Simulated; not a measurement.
# How many bands does the GW gap of AlSe (GaSe type monolayer) need?

Aim: see how the G0W0 gap of AlSe (GaSe type monolayer) on PBE moves with empty bands and screening cutoff, and what each rung costs.

Calculated with an electronic-structure code; G0W0 on PBE, plane waves, PAW; PAW set soft_1.

**1. Starting point**

The cell holds 4 atoms: 2 Al and 2 Se. Cell: a = 3.736 Å, b = 3.736 Å, c = 33.000 Å, α = 90.0°, β = 90.0°, γ = 120.0°. Vacuum lies along c.

The structure was relaxed with PBE-D3(BJ). The runs that relaxed it are not among those shown. The Coulomb interaction is cut off across the vacuum.

**2. 237 empty bands, screening to 41 eV**

Now the one-shot GW correction: screening in the RPA, then the self-energy of the levels asked for. This step takes PAW set soft_1 files.

Contents of input.yaml:

```yaml
crystal:
  lattice:
    - [3.7355101828, 0.0, 0.0]
    - [-1.8677550914, 3.2350467144, 0.0]
    - [0.0, 0.0, 33.0]
  atoms:
    - { symbol: Al, position: [0.3333333333, 0.6666666667, 0.5388524573] }
    - { symbol: Al, position: [0.3333333333, 0.6666666667, 0.4611475427] }
    - { symbol: Se, position: [0.6666666667, 0.3333333333, 0.5743895677] }
    - { symbol: Se, position: [0.6666666667, 0.3333333333, 0.4256104323] }
  periodic: [true, true, false]
kpoints:
  mp_grid: { grid: [6, 6, 1] }
hamiltonian:
  xc: pbe
  pseudopotentials: { kind: paw, paw: { folder: soft_1 } }
scf:
  occupations: { method: fixed }
gw:
  n_empty_bands: 237
  ecut_chi: 41
  qp_bands: [v2, c2]
  qp_kpoints: band_edges
  screening: { model: contour_deformation }
```

On the command line:

```sh
$ dft run input.yaml --threads 4 --pin off --max-ram 17510MiB --backend cpu --events-out ev --progress --plain --runs-dir out
```

Numbers of over 12 decimals in the logs are rounded to 6 here.

Output:

```text
Engine: dft, aarch64-unknown-linux-gnu
Pseudopotentials: kind: paw
Pseudopotential: Al, paw, valence charge 3, recommended cutoff 420 eV (normal), soft_1/Al.paw
Pseudopotential: Se, paw, valence charge 16, recommended cutoff 420 eV (normal), soft_1/Se.paw
Functional definition: PBE
  parameter kappa = 0.804
  parameter beta = 0.066725
  exchange = pbe_x(kappa = kappa, mu = beta*pi^2/3)
  correlation = pbe_c(beta = beta)
Crystal: 4 atoms, lattice volume = 398.790 Å³
Basis set: ecut = 420 eV, 7875 PW (Γ)
Bands: 23, of which v1, the nominal top of the filled ones, is band 19 counted from 1 (18 counted from 0)
Symmetry: 12 space group operations
Space group: P-6m2 (ITA 187), of the structure as read, at distance tolerance 7.4e-5 Å
k-points: 7 of 36 (time reversal used)
Non-local potential: Al, projectors of the file, l = 0: 2, l = 1: 2, l = 2: 1
Non-local potential: Se, projectors of the file, l = 0: 2, l = 1: 2, l = 2: 3, l = 3: 1
PAW form: soft (Blöchl's): semilocal exchange-correlation on the pseudo side does not see the compensation charge
PAW one-centre angular grid: Al, 110 points (default); XC on 64 Gauss nodes
PAW one-centre angular grid: Se, 590 points (default); XC on 64 Gauss nodes
Initial density: superposition of atomic densities (neutral atoms: chi_scale 0, normalization atom)
Initial wavefunctions: pseudopotential atomic-orbital guess
Functional: x = pbe(κ = 0.804, μ = 0.219515), c = pbe(β = 0.066725)
SCF iter   1: F=—  HF=-12016.354831 eV  |F-HF|=—  |Δ(HF+E_count)|=         —  Δρ=1.64e-2  dr2=1.32e0  ethr=3.10e-3  ⟨swp⟩=7.0  Hψ=766  notcnv=0  defer=12
preconditioner: auto → Resta (q_TF=auto, 1.844 Å⁻¹)  ε∞=1.7  [insulator: Δε(μ)=2.216 eV  Ē_g=9.135 eV  n_scr=18 (ndim 8)  ℏωp=7.9 eV  f_vac=0.726  ε∞_Penn≈1.7  vacuum switching on, ρ_ref=6.1e-3 e/Å³]
SCF iter   2: F=—  HF=-12016.089835 eV  |F-HF|=—  |Δ(HF+E_count)|=   2.65e-1  Δρ=7.97e-3  dr2=2.44e-1  ethr=3.10e-3  ⟨swp⟩=2.1  Hψ=291  notcnv=0  defer=11
SCF iter   3: F=—  HF=-12016.059353 eV  |F-HF|=—  |Δ(HF+E_count)|=   3.05e-2  Δρ=2.45e-3  dr2=8.83e-2  ethr=6.42e-4  ⟨swp⟩=3.9  Hψ=359  notcnv=0  defer=13
SCF iter   4: F=—  HF=-12016.041391 eV  |F-HF|=—  |Δ(HF+E_count)|=   1.80e-2  Δρ=8.21e-4  dr2=6.28e-3  ethr=2.32e-4  ⟨swp⟩=3.7  Hψ=301  notcnv=0  defer=14
SCF iter   5: F=—  HF=-12016.040839 eV  |F-HF|=—  |Δ(HF+E_count)|=   5.51e-4  Δρ=2.73e-4  dr2=1.91e-4  ethr=1.65e-5  ⟨swp⟩=3.3  Hψ=294  notcnv=0  defer=14
SCF iter   6: F=—  HF=-12016.040947 eV  |F-HF|=—  |Δ(HF+E_count)|=   1.08e-4  Δρ=7.94e-5  dr2=2.16e-5  ethr=5.02e-7  ⟨swp⟩=2.7  Hψ=258  notcnv=0  defer=14
SCF iter   7: F=—  HF=-12016.040963 eV  |F-HF|=—  |Δ(HF+E_count)|=   1.57e-5  Δρ=1.03e-5  dr2=6.83e-7  ethr=5.69e-8  ⟨swp⟩=2.9  Hψ=254  notcnv=0  defer=14
SCF iter   8: F=-12016.040963 eV  HF=-12016.040963 eV  |F-HF|=2.21e-9  |Δ(HF+E_count)|=   4.65e-7  Δρ=1.30e-6  dr2=1.40e-8  ethr=2.63e-10  ⟨swp⟩=12.9  Hψ=844  notcnv=0
SCF 1 converged in 8 iterations: F = -12016.040963 eV  dr2 = 1.40e-8
  greatest PAW one-centre occupation: 1.000 electrons in one spin orbital (limit 2), on the Se atom at site 3 (counted from 0), in its partial waves of l = 2
NSCF: frozen V_eff on 7 k-points
G₀W₀ screening: q 1/7
[... further progress lines ...]
SCF converged after 8 iterations
Free energy (F): -12016.040963 eV
Harris-Foulkes:  -12016.040963 eV  (|F-HF|=2.21e-9)
Internal energy: -12016.040963 eV  (E = F + TS)
E sigma→0 (E₀):  -12016.040963 eV
Fermi energy:    -5.872746 eV
--- Per-component energies (eV) ---
  E_band       = -1242.897488
  E_kinetic    = 266.298028
  E_local      = -66269.672544  (includes V_loc(G=0)·N_el)
  E_nonlocal   = -688.924575
  E_hartree    = 33035.467866
  E_xc         = -245.263997
  E_vxc        = -238.542567  (∫ρ·V_xc dr)
  E_paw        = -5198.791110  (= ΣΔE_a)
  E_vpaw       = -382.979166  (= ΣTr[D̂ρ^β])
  E_aug_tail   = -0.000716  (compensation charges beyond the density's cutoff)
  E_ewald      = 27084.846085
  E_smearing   = -0.000000  (= −TS)
  E_closure    = 0.000000  (closes the sum)
  Σ components = -12016.040963   (vs F -12016.040963, Δ=0.00e0)
--- Band table (eV; the first three rows and the last of 7) ---
  k-point 0: bands = [... 15 lower, -6.5623, -6.4940, -6.4940, -6.0300, -2.8741, -2.1938, -0.7152, -0.7152]
  k-point 1: bands = [... 15 lower, -7.8556, -6.9226, -6.8326, -5.8727, -2.1322, -1.8696, -0.6642, -0.4744]
  k-point 2: bands = [... 15 lower, -7.8989, -7.4911, -7.3770, -6.1408, -3.4651, -2.3104, -1.2263, -1.1527]
  k-point 6: bands = [... 15 lower, -9.4912, -7.9595, -7.3099, -6.8146, -3.7887, -1.6040, -1.5502, -0.5431]
--- G₀W₀: contour deformation, 6 samples at zero and on the imaginary axis and 2 off it, 36 q-points, 237 empty bands' worth ---
  eigenvalues of the whole cell's RPA ε∞ on this k-mesh (on a slab, of 1 + 4πα/V) = 1.1974, 2.5253, 2.5253; static W/v taken at q = 0 is 0.567806
  bands read: the sum over 256 bands ends inside a degenerate multiplet in 1 slot, whose members it reads at an even weight; the widest, k=0: bands 256 to 257 (counted from 1) at 1/2 each
  gw.qp_kpoints: band_edges: 7 of 7 stored k-points solved, in 1 pass; an edge of the gap read off the rows below is read off those points alone
    ik  band        ε_KS         Σx   Σc(E_QP)       V_xc       Z   E_QP_lin       E_QP  E_QP is
     0    18     -6.4940   -17.7161     2.0114   -15.2234  0.7630    -6.9797    -6.9752  root
     0    19     -6.0300   -14.7019     1.6556   -12.4288  0.7570    -6.6561    -6.6475  root
     0    20     -2.8741    -8.3157    -3.2144   -12.4382  0.7887    -1.9507    -1.9659  root
     0    21     -2.1938    -7.8324    -3.5244   -12.3030  0.7815    -1.2295    -1.2476  root
     1    18     -6.8326   -17.5037     2.0814   -14.9009  0.7589    -7.3596    -7.3540  root
     1    19     -5.8727   -15.0103     1.6363   -12.7860  0.7578    -6.4679    -6.4607  root
     1    20     -2.1322    -6.1125    -3.6111   -10.4855  0.7659    -1.3526    -1.3703  root
     1    21     -1.8696    -8.1496    -3.3636   -12.4450  0.7774    -0.9165    -0.9378  root
     2    18     -7.3770   -17.3197     2.2384   -14.5027  0.7514    -7.9637    -7.9556  root
     2    19     -6.1408   -15.0166     1.6561   -12.7740  0.7528    -6.7346    -6.7271  root
     2    20     -3.4651    -6.1283    -3.1727    -9.9451  0.7777    -2.8132    -2.8211  root
     2    21     -2.3104    -7.2787    -3.4398   -11.5895  0.7783    -1.4237    -1.4395  root
     3    18     -7.5451   -16.8210     2.4350   -13.7398  0.7336    -8.2045    -8.1912  root
     3    19     -6.8352   -14.0775     1.7134   -11.7233  0.7426    -7.4880    -7.4761  root
     3    20     -3.8169    -6.7193    -2.9419   -10.2820  0.7784    -3.1895    -3.1961  root
     3    21     -2.6915    -7.4484    -3.3049   -11.6136  0.7812    -1.8170    -1.8313  root
     4    18     -7.6964   -16.8742     2.2507   -14.0180  0.7461    -8.3121    -8.3019  root
     4    19     -5.9242   -15.2254     1.6422   -13.0121  0.7559    -6.5020    -6.4953  root
     4    20     -2.4934    -6.3990    -3.3754   -10.4722  0.7632    -1.7802    -1.7957  root
     4    21     -1.3841    -5.0417    -3.6402    -9.3676  0.7582    -0.7019    -0.6984  root
     5    18     -7.5128   -16.7862     2.4312   -13.7000  0.7348    -8.1813    -8.1679  root
     5    19     -6.5294   -14.5999     1.6911   -12.2947  0.7475    -7.1527    -7.1435  root
     5    20     -3.3664    -6.4900    -3.0336   -10.1458  0.7718    -2.7366    -2.7442  root
     5    21     -1.7655    -7.5315    -3.3748   -11.7786  0.7709    -0.8747    -0.8932  root
     6    18     -7.3099   -16.9969     2.3869   -13.9729  0.7387    -7.9586    -7.9469  root
     6    19     -6.8146   -14.2125     1.7581   -11.8142  0.7411    -7.4664    -7.4548  root
     6    20     -3.7887    -5.6354    -3.0371    -9.2311  0.7757    -3.2244    -3.2300  root
     6    21     -1.6040    -6.2041    -3.5114   -10.4545  0.7542    -0.8569    -0.8650  root
```

Run time: 95 s. Hardware: 4 threads of Arm Neoverse V1, shared host; peak memory 2.4 GiB.

This step gave:

- bands summed: 256
- plane waves in the screening matrix: 197
- q-points in the mesh: 36
- G0W0 gap on the mesh: 3.231 eV
- k of the valence top: 0, 0.1667, 0
- k of the conduction bottom: 0.3333, 0.3333, 0
- starting gap on the mesh: 2.056 eV
- Z at the valence top: 0.7578
- Z at the conduction bottom: 0.7757
- least direct G0W0 gap on the computed points: 3.906 eV

The gap on the mesh goes from 2.06 eV to 3.23 eV, a correction of +1.17 eV, though a band edge has moved to another state.

**3. 588 empty bands, screening to 75 eV**

Bands and screening cutoff are moved together, since each hides the error of the other.

input.yaml: that of step 2 with these lines changed.

```diff
@@ -18,5 +18,6 @@
   occupations: { method: fixed }
+  convergence: { dr2_threshold: 1.0e-10 }
 gw:
-  n_empty_bands: 237
-  ecut_chi: 41
+  n_empty_bands: 588
+  ecut_chi: 75.0
   qp_bands: [v2, c2]
```

Output:

```text
[...]
Crystal: 4 atoms, lattice volume = 398.790 Å³
Basis set: ecut = 420 eV, 7875 PW (Γ)
Bands: 23, of which v1, the nominal top of the filled ones, is band 19 counted from 1 (18 counted from 0)
[... 1 set-up line left out ...]
[...]
k-points: 7 of 36 (time reversal used)
[...]
SCF iter   1: F=—  HF=-12016.354831 eV  |F-HF|=—  |Δ(HF+E_count)|=         —  Δρ=1.64e-2  dr2=1.32e0  ethr=3.10e-3  ⟨swp⟩=7.0  Hψ=766  notcnv=0  defer=12
[...]
SCF iter  10: F=-12016.040963 eV  HF=-12016.040963 eV  |F-HF|=6.55e-11  |Δ(HF+E_count)|=  2.31e-10  Δρ=3.67e-8  dr2=1.57e-11  ethr=1.00e-12  ⟨swp⟩=12.1  Hψ=810  notcnv=0
SCF 1 converged in 10 iterations: F = -12016.040963 eV  dr2 = 1.57e-11
[...]
NSCF: frozen V_eff on 7 k-points
G₀W₀ screening: q 1/7
[... further progress lines ...]
SCF converged after 10 iterations
Free energy (F): -12016.040963 eV
[...]
Internal energy: -12016.040963 eV  (E = F + TS)
E sigma→0 (E₀):  -12016.040963 eV
Fermi energy:    -5.872664 eV
[...]
--- Band table (eV; the first three rows and the last of 7) ---
  k-point 0: bands = [... 15 lower, -6.5622, -6.4939, -6.4939, -6.0300, -2.8740, -2.1937, -0.7151, -0.7151]
  k-point 1: bands = [... 15 lower, -7.8555, -6.9225, -6.8325, -5.8727, -2.1320, -1.8695, -0.6641, -0.4743]
  k-point 2: bands = [... 15 lower, -7.8988, -7.4910, -7.3769, -6.1407, -3.4650, -2.3103, -1.2262, -1.1526]
  k-point 6: bands = [... 15 lower, -9.4911, -7.9595, -7.3098, -6.8145, -3.7886, -1.6039, -1.5501, -0.5431]
[...]
0    18     -6.4939   -17.7161     1.6876   -15.2234  0.7580    -7.3120    -7.2988  root
     0    19     -6.0300   -14.7019     1.4084   -12.4288  0.7527    -6.9126    -6.8947  root
     0    20     -2.8740    -8.3156    -3.3752   -12.4382  0.7861    -2.1168    -2.1266  root
     0    21     -2.1937    -7.8324    -3.6998   -12.3030  0.7793    -1.4112    -1.4229  root
     1    18     -6.8325   -17.5037     1.7722   -14.9009  0.7542    -7.6781    -7.6630  root
     1    19     -5.8727   -15.0103     1.3713   -12.7860  0.7535    -6.7416    -6.7256  root
     1    20     -2.1320    -6.1125    -3.7673   -10.4855  0.7645    -1.5159    -1.5263  root
     1    21     -1.8695    -8.1495    -3.5492   -12.4449  0.7746    -1.1106    -1.1234  root
[...]
6    18     -7.3098   -16.9969     2.1305   -13.9729  0.7336    -8.2277    -8.2033  root
     6    19     -6.8145   -14.2125     1.5210   -11.8142  0.7386    -7.7160    -7.6918  root
     6    20     -3.7886    -5.6353    -3.1589    -9.2311  0.7749    -3.3485    -3.3518  root
     6    21     -1.6039    -6.2041    -3.6752   -10.4544  0.7514    -1.0254    -1.0288  root
```

Run time: 9.7 min. Hardware: 4 threads; peak memory 6.5 GiB.

This step gave:

* bands summed: 607
* plane waves in the screening matrix: 617
* q-points in the mesh: 36
* G0W0 gap on the mesh: 3.374 eV
* k of the valence top: 0, 0.1667, 0
* k of the conduction bottom: 0.3333, 0.3333, 0
* starting gap on the mesh: 2.056 eV
* Z at the valence top: 0.7535
* Z at the conduction bottom: 0.7749
* least direct G0W0 gap on the computed points: 4.033 eV

Against the run with 6×6×1 mesh, 237 empty bands, screening to 41 eV, PAW set soft_1 files, the gap moves by +0.14 eV.

**4. The runs together**

Times are wall times on 4 threads of Arm Neoverse V1, shared host, good to a factor of about two.

```csv
mesh,files,frequency,bands summed,cutoff (eV),start (eV),G0W0 (eV),time,host memory (GiB)
6×6×1,PAW set soft_1,contour deformation,256,41,2.056,3.231,95 s,2.4
6×6×1,PAW set soft_1,contour deformation,607,75,2.056,3.374,9.7 min,6.5
```

How the two edges are built up, in eV (the quasiparticle level is the starting level plus Σx plus Σc less Vxc):

```
      run               edge  start      Σx     Σc     Vxc     Z     QP
256 bands        valence top  -5.87  -15.01   1.64  -12.79  0.76  -6.46
256 bands  conduction bottom  -3.79   -5.64  -3.04   -9.23  0.78  -3.23
607 bands        valence top  -5.87  -15.01   1.37  -12.79  0.75  -6.73
607 bands  conduction bottom  -3.79   -5.64  -3.16   -9.23  0.77  -3.35
```

 Where G0W0 reorders the edges (256 bands and 607 bands), the two states listed lie further apart at the start than the starting gap.

**5. Summary of results**

```yaml
256_bands_41_ev: 3.231 eV
607_bands_75_ev: 3.374 eV
estimated_limit_in_bands_and_cutoff: 3.48 eV
mesh_and_start: 6×6×1, PBE
```

What this shows: A line in one over the bands through the two rungs gives 3.48 eV, +0.10 eV from the top rung; with two points alone it is an unchecked estimate. The rungs stand 0.25 eV (256 bands) and 0.10 eV (607 bands) from it. From 256 to 607 bands the gap moves by +0.14 eV while the time grows 6.1-fold. Σc changes by −0.27 eV at the valence top and −0.12 eV at the conduction bottom, so the valence edge carries most of the change. The mesh in the plane is coarse for a sheet; gap and any exciton binding can still move on denser ones. The many-body steps are scalar-relativistic: spin-orbit coupling is not in them.

[Paths, hosts, dates, memory and timing lines, banners, echoed tables and standing remarks are left out of the program output.]

[Logs are printed without paths, hosts, clocks, repeated set-up lines and the standing remarks that a program may print on its own settings, such as how far it seeks lower states.]

[Runs of the session that timed out or met a known fault of the program may be left out.]

[Cells called generated may have been cut or substituted from an entry of the Crystallography Open Database or the Materials Project.]

[Hosts, paths, dates, database ids (printed as entryN), source tags and the programs' standing remarks are cut or masked in the printed files.]
